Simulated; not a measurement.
Output of an unnamed-code run (abridged):

```
WARN output.stress: scf.convergence.dr2_threshold = 1e-7 eV (the SCF's general default) is looser than the 3e-10 eV advised for a printed stress (1e-10 eV for …
WARN output.stress: scf.exx.energy_threshold = 1e-6 eV is looser than the 3e-8 eV advised for a stress under a hybrid functional (1e-8 eV for each atom of the …
WARN dft: RAYON_NUM_THREADS=1 ignored (pool sized by the plan → 1); use --threads N
Pseudopotentials: kind: paw
Pseudopotential: Zr, paw, valence charge 12
Pseudopotential: S, paw, valence charge 6
davidson cushion auto → on  (no smearing: the cushion is to keep the highest requested band from converging to the state above it …
Crystal: 3 atoms, lattice volume = 71.289 Å³
Basis set: ecut = 420 eV, 1389 PW (Γ), exchange–correlation on 50×50×90 points (8 copies of the dense FFT grid, shifted against one another)
Bands: 16, of which v1, the nominal top of the filled ones, is band 12 counted from 1 (11 counted from 0)
Symmetry: 1 space group operations
Space group: P1 (ITA 1), of the structure as read, at distance tolerance 4.1e-5 Å
k-points: 38 of 75 (time reversal used)
PAW frozen core: Zr, regenerated for the run's functional, and the local potential with it
PAW frozen core: S, regenerated for the run's functional, and the local potential with it
Initial density: superposition of atomic densities (neutral atoms: chi_scale 0, normalization atom), corrected by the library's trained network
Initial wavefunctions: pseudopotential atomic-orbital guess
Eigensolver: davidson
Functional: x = pbe(κ = 0.804, μ = 0.2195149727645171), c = pbe(β = 0.06672455060314922), warm-up for x = 0.75 pbe(κ = 0.804, μ = 0.2195149727645171) + 0.25 exact, c = pbe(β = 0.06672455060314922)
   [... inner SCF lines left out ...]
SCF 1 stopped early in 3 iterations: F = -5992.473486 eV  dr2 = 1.31e-4
Functional: x = 0.75 pbe(κ = 0.804, μ = 0.2195149727645171) + 0.25 exact, c = pbe(β = 0.06672455060314922)
Exchange kernel: α = 0.2500, full range, Wigner–Seitz truncation, v(0) = 10529.2646 eV·Å³, q-mesh 5×5×3, nearest image of the exchange supercell L = 18.12 Å, …
SCF 2 stopped early in 7 iterations: F = -5996.254728 eV  dr2 = 5.44e-6
hybrid outer 1: dexx = +2.074e-2 eV, tail = 2.25e-5 eV
Exchange kernel: α = 0.2500, full range, Wigner–Seitz truncation, v(0) = 10529.2646 eV·Å³, q-mesh 5×5×3, nearest image of the exchange supercell L = 18.12 Å, …
SCF 3 converged in 7 iterations: F = -5996.254691 eV  dr2 = 2.63e-10
hybrid outer 2: dexx = +1.637e-6 eV, tail = 5.51e-9 eV, Δε = 9.39e-4 eV (about 1.59e-5 eV left of the loop's levels), ΔF = 8.91e-3 eV/Å (tail 6.45e-4)
hybrid SCF converged: 2 outer / 14 inner (+3 warm-up), last move |dexx| = 1.64e-6 eV, tail = 5.51e-9 eV
Stability not checked (fock_operator)
Free energy (F): -5996.254691 eV
Frozen-core exchange: fock
Harris-Foulkes:  -5996.254691 eV  (|F-HF|=1.11e-10)
Internal energy: -5996.254691 eV  (E = F + TS)
E sigma→0 (E₀):  -5996.254691 eV
Fermi energy:    5.520760 eV
--- Per-component energies (eV) ---
  E_band       = -228.830575
  E_kinetic    = 546.574565
  E_local      = -1409.299465  (includes V_loc(G=0)·N_el)
  E_nonlocal   = 132.945159
  E_hartree    = 501.053531
  E_xc         = -275.432787
  E_vxc        = -283.991338  (∫ρ·V_xc dr)
  E_exx        = -64.069030  (= α·E_x^exact, valence–valence)
  E_paw        = -4174.600493  (= ΣΔE_a)
  E_vpaw       = -89.028785  (= ΣTr[D̂ρ^β])
  E_aug_tail   = 0.000026  (compensation charges beyond the density's cutoff)
  E_ewald      = -1252.869234
  E_core_change = -0.556964  (= ΣΔE_core)
  E_smearing   = -0.000000  (= −TS)
  E_closure    = 0.000000  (closes the sum)
  Σ components = -5996.254691   (vs F -5996.254691, Δ=9.09e-13)
--- Forces (eV/Å), atoms counted from 1 ---
  atom   1  Zr     0.21097238     0.33075960    -1.18398461
  atom   2  S     -0.03105236     0.61137684     0.21892305
  atom   3  S     -0.17993728    -0.94218015     0.96501574
  max |Σ_I F_I| component: 4.58e-5 eV/Å
--- Stress (GPa, compression-positive) ---
        3.386622       0.255279      -0.447399
        0.255279      -0.745971      -4.762326
       -0.447399      -4.762326       2.904537
  P = ⅓ Tr σ = 1.8484 GPa (18.484 kbar)
  The stress holds the Pulay correction. Without it, at fixed plane waves, as pw.x and ABINIT print it: P = 1.8268 GPa
--- Band table (eV; the first three rows and the last of 38) ---
  k-point 0: bands = ["-46.8585", "-23.5449", "-23.3751", "-23.3586", "-8.5553", "-6.8707", "0.7845", "2.1076", "2.3882", "5.3145", "5.3406", "5.5208", "8.6653", "8.9564", "9.8509", "11.8962"]
  k-point 1: bands = ["-46.8585", "-23.5451", "-23.3751", "-23.3586", "-8.4327", "-7.0744", "1.4167", "2.1161", "2.4097", "4.3101", "5.2820", "5.3343", "8.6417", "8.9371", "10.1133", "12.1294"]
  k-point 2: bands = ["-46.8515", "-23.5298", "-23.4560", "-23.3972", "-8.1717", "-6.9363", "1.2652", "2.0205", "2.2587", "3.5561", "4.6803", "5.3961", "8.8921", "9.5621", "10.3029", "11.7572"]
  k-point 37: bands = ["-46.8414", "-23.6105", "-23.4909", "-23.4349", "-7.5184", "-7.1124", "1.5459", "1.7478", "2.8457", "3.2286", "3.4953", "4.5944", "9.1125", "9.8257", "10.6080", "11.7444"]
```

The structure:

```
CELL_PARAMETERS angstrom
      3.69138     0.00000     0.00000
     -1.84569     3.19683     0.00000
      0.00000     0.00000     6.04108
ATOMIC_POSITIONS crystal
  Zr 0.98429 0.97962 0.00619
  S  0.65835 0.31151 0.76406
  S  0.35735 0.70887 0.22974
```

**Question.** Write an input that gives this output.

**Answer.** Other spellings and defaults could give the same log, and not every line can be read from it. The input that was run (DFT, PBE0, plane waves, default PAW files made with PBE):

Input for the unnamed code:
```yaml
crystal:
  lattice:
    - [3.691380, 0.000000, 0.000000]
    - [-1.845690, 3.196829, 0.000000]
    - [0.000000, 0.000000, 6.041080]
  atoms:
    - { symbol: Zr, position_ang: [-0.020365, -0.065151, 0.037412] }
    - { symbol: S, position_ang: [1.855275, 0.995854, 4.615778] }
    - { symbol: S, position_ang: [0.010781, 2.266127, 1.387890] }
basis:
  ecutwfc: 420.0
kpoints:
  mp_grid: { grid: [5, 5, 3] }
hamiltonian:
  xc: pbe0
  pseudopotentials: { kind: paw }
scf:
  occupations: { method: fixed }
output:
  forces: true
  eigenvalues: true
  stress: true
```

The starting cell comes from a database of computed structures (which also holds hypothetical and non-ambient phases and stackings), without a prior relaxation at this level. Its atoms were displaced at random from the sites of space group no. 164. Forces in this geometry exceed 1 eV/Å. The unnamed code's pressure includes its estimate of the finite-basis (Pulay) stress. Another mesh or the band path of this cell gives a smaller gap, so this value is not converged in the mesh.

The unnamed code is a program for electronic structure.
